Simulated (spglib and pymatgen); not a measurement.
## Ce2Ga3Cu in P3m1

```cif
data_Ce2CuGa3
_chemical_formula_sum 'Ce2 Ga3 Cu1'
_space_group_name_H-M_alt 'P3m1'
_space_group_IT_number 156
_space_group_name_Hall 'P 3 -2"'
_cell_length_a 4.35921
_cell_length_b 4.35921
_cell_length_c 7.95243
_cell_angle_alpha 90.000
_cell_angle_beta 90.000
_cell_angle_gamma 120.000
loop_
_atom_site_label
_atom_site_type_symbol
_atom_site_symmetry_multiplicity
_atom_site_Wyckoff_symbol
_atom_site_fract_x
_atom_site_fract_y
_atom_site_fract_z
_atom_site_occupancy
Ce1 Ce 1 b 0.33333 0.66667 0.73393 1
Ce2 Ce 1 b 0.33333 0.66667 0.26670 1
Ga1 Ga 1 c 0.66667 0.33333 0.48229 1
Ga2 Ga 1 c 0.66667 0.33333 0.03429 1
Ga3 Ga 1 a 0.00000 0.00000 0.96844 1
Cu1 Cu 1 a 0.00000 0.00000 0.51436 1
```

**Question.** Describe the stacking of atomic layers parallel to (110) and the surface mesh of an ideal cut.

**Answer.** Surface mesh 7.550 Å × 7.952 Å, angle 90.0°, area 60.04 Å². The stacking repeats (up to a lateral shift) every 2.180 Å. Layers (atoms within 0.1 Å grouped), per mesh:

```json
[
 {"layer": "1", "height (Å)": "0.00", "atoms": "Ce2 Cu Ga3", "gap to next (Å)": "2.18"}
]
```

Coordinates from mp-1226999 of the Materials Project (computed, not measured). Worked out with spglib and pymatgen to 0.01 Å.
